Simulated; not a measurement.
AlF, charge -1, quartet, at a GFN2-xTB geometry of the parent state (such geometries of metal compounds can be far from the true shape) (a state made from the parent by changing its charge; the spin is typed, not shown lowest) (a gas-phase anion, which may not be bound at this level); B3LYP/aug-cc-pVDZ run with an electronic-structure code.

The input:
Input for the program:
```yaml
crystal:
  periodic: [false, false, false]
  atoms:
    - {symbol: Al, position_ang: [-0.00000000, -0.00000000, -0.78722816]}
    - {symbol: F, position_ang: [0.00000000, 0.00000000, 1.13710734]}
basis:
  gaussian:
    orbitals: aug-cc-pVDZ
hamiltonian:
  xc: b3lyp
total_charge: -1
magnetization: {spin_polarized: false, initial_magnetization: 3}
```

What the program printed (banner, timings and long lists left out):

```
Functional definition: B3LYP
482 factors; integrals over basis functions are off by at most 5.3e-4 eV
mean field evaluation 1: about -9270.5824 eV, gradient 1.3e2 eV
mean field evaluation 2: about -9270.6620 eV, gradient 1.3e2 eV
mean field evaluation 4: about -9309.9401 eV, gradient 3.8e1 eV
mean field evaluation 8: about -9313.3520 eV, gradient 1.0e0 eV
mean field evaluation 16: about -9313.4169 eV, gradient 2.2e-4 eV
mean field evaluation 32: about -9269.6368 eV, gradient 1.2e2 eV
mean field evaluation 64: about -9312.5105 eV, gradient 9.8e0 eV
mean field evaluation 96: about -9313.4169 eV, gradient 3.5e-4 eV
mean field evaluation 128: about -9312.7234 eV, gradient 3.1e0 eV
mean field evaluation 160: about -9276.2470 eV, gradient 1.3e2 eV
mean field evaluation 192: about -9309.7961 eV, gradient 7.5e0 eV
mean field -9313.41694877 eV, -342.2617600066 hartree, gradient 2.6e-5 eV, S^2 3.750000; 13 other end points of the search recorded, 0 dependent functions left out
reference -9313.41711939 eV, -342.2617662766 hartree; 13, 10 occupied and 37, 40 virtual orbitals, 482 factors
Total energy: -9313.41711939 eV, -342.2617662766 hartree
```
